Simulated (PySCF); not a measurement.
SnH₂FCl, SMILES [F][SnH2][Cl]. Atoms are numbered in the order given.

```xyz
5

Sn     0.3013     0.3712     0.0000
F     -1.3731     1.3035     0.0000
Cl    -0.2819    -1.8697     0.0000
H      1.0428     0.7463    -1.4769
H      1.0428     0.7463     1.4769
```

Geometry optimised at r2SCAN-D4/def2-TZVP. The def2 effective core potentials stand for the cores of Sn; spin–orbit coupling is left out.

These are TDDFT-CAM-B3LYP/def2-SVPD run with PySCF values and carry that method's errors.

Vertical excitations. Gas-phase values at a fixed geometry. State labels are in the subgroup Cs.

```json
[
 {"state": "S1", "symmetry": "A\"", "energy (eV)": "6.60", "λ (nm)": "188", "f": "0.036", "main pairs": "HOMO→LUMO 88 %"},
 {"state": "S2", "symmetry": "A'", "energy (eV)": "6.78", "λ (nm)": "183", "f": "0.020", "main pairs": "HOMO−1→LUMO 92 %"},
 {"state": "S3", "symmetry": "A\"", "energy (eV)": "7.18", "λ (nm)": "173", "f": "0.000", "main pairs": "HOMO→LUMO+1 91 %"},
 {"state": "S4", "symmetry": "A'", "energy (eV)": "7.68", "λ (nm)": "161", "f": "0.009", "main pairs": "HOMO−1→LUMO+1 77 %, HOMO−2→LUMO 17 %"},
 {"state": "S5", "symmetry": "A\"", "energy (eV)": "7.92", "λ (nm)": "156", "f": "0.003", "main pairs": "HOMO−3→LUMO 53 %, HOMO→LUMO+2 28 %"},
 {"state": "S6", "symmetry": "A\"", "energy (eV)": "8.01", "λ (nm)": "155", "f": "0.047", "main pairs": "HOMO→LUMO+2 48 %, HOMO−3→LUMO+1 34 %"},
 {"state": "S7", "symmetry": "A'", "energy (eV)": "8.09", "λ (nm)": "153", "f": "0.056", "main pairs": "HOMO−2→LUMO+1 65 %, HOMO−2→LUMO 13 %"},
 {"state": "S8", "symmetry": "A\"", "energy (eV)": "8.22", "λ (nm)": "151", "f": "0.022", "main pairs": "HOMO−3→LUMO+1 46 %, HOMO−3→LUMO 26 %, HOMO→LUMO+2 14 %"},
 {"state": "S9", "symmetry": "A'", "energy (eV)": "8.37", "λ (nm)": "148", "f": "0.009", "main pairs": "HOMO−1→LUMO+2 93 %"},
 {"state": "S10", "symmetry": "A'", "energy (eV)": "8.51", "λ (nm)": "146", "f": "0.337", "main pairs": "HOMO−2→LUMO 53 %, HOMO−2→LUMO+1 23 %, HOMO−1→LUMO+1 9 %"},
 {"state": "T1", "symmetry": "A\"", "energy (eV)": "5.92", "λ (nm)": "209", "f": "0", "main pairs": "HOMO→LUMO 89 %"},
 {"state": "T2", "symmetry": "A'", "energy (eV)": "6.28", "λ (nm)": "197", "f": "0", "main pairs": "HOMO−1→LUMO 90 %"},
 {"state": "T3", "symmetry": "A\"", "energy (eV)": "6.77", "λ (nm)": "183", "f": "0", "main pairs": "HOMO−3→LUMO 39 %, HOMO→LUMO+2 19 %, HOMO→LUMO+1 19 %, HOMO−3→LUMO+1 7 %"},
 {"state": "T4", "symmetry": "A\"", "energy (eV)": "6.95", "λ (nm)": "178", "f": "0", "main pairs": "HOMO→LUMO+1 61 %, HOMO→LUMO+2 12 %"}
]
```
Triplets are in the Tamm–Dancoff approximation, which puts them higher than full response would, so one can lie above its singlet here.
